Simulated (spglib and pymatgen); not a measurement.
```cif
data_Pt2Sb2
_chemical_formula_sum 'Sb2 Pt2'
_space_group_name_H-M_alt 'P63/mmc'
_space_group_IT_number 194
_space_group_name_Hall '-P 6c 2c'
_cell_length_a 4.17744
_cell_length_b 4.17744
_cell_length_c 5.53920
_cell_angle_alpha 90.000
_cell_angle_beta 90.000
_cell_angle_gamma 120.000
loop_
_atom_site_label
_atom_site_type_symbol
_atom_site_symmetry_multiplicity
_atom_site_Wyckoff_symbol
_atom_site_fract_x
_atom_site_fract_y
_atom_site_fract_z
_atom_site_occupancy
Sb1 Sb 2 c 0.33333 0.66667 0.25000 1
Pt1 Pt 2 a 0.00000 0.00000 0.00000 1
```

Compute the powder pattern for Co Kα radiation (λ = 1.79026 Å).

Simulated powder pattern, Co Kα, λ = 1.79026 Å (kinematic, ideal powder, no thermal factors, no anomalous dispersion; the 30 strongest lines at most, above 1 %, up to 2θ = 90°):

| 2θ (°) | I/Imax (%) | hkl |
|---|---|---|
| 28.65 | 53 | (1 0 -1 0) |
| 34.38 | 42 | (1 0 -1 1) |
| 37.71 | 2.7 | (0002) |
| 48.04 | 100 | (1 0 -1 2) |
| 50.75 | 65 | (1 1 -2 0) |
| 59.32 | 7.8 | (2 0 -2 0) |
| 62.74 | 7.5 | (2 0 -2 1) |
| 64.93 | 3.9 | (1 1 -2 2) |
| 65.95 | 6.5 | (1 0 -1 3) |
| 72.46 | 31 | (2 0 -2 2) |
| 80.54 | 6.0 | (0004) |
| 81.78 | 6.8 | (2 1 -3 0) |
| 84.80 | 6.8 | (2 1 -3 1) |
| 87.60 | 5.9 | (1 0 -1 4) |
| 87.70 | 3.2 | (2 0 -2 3) |

Structure: Materials Project mp-2845, relaxed with DFT. By spglib and pymatgen, symprec 0.01 Å.
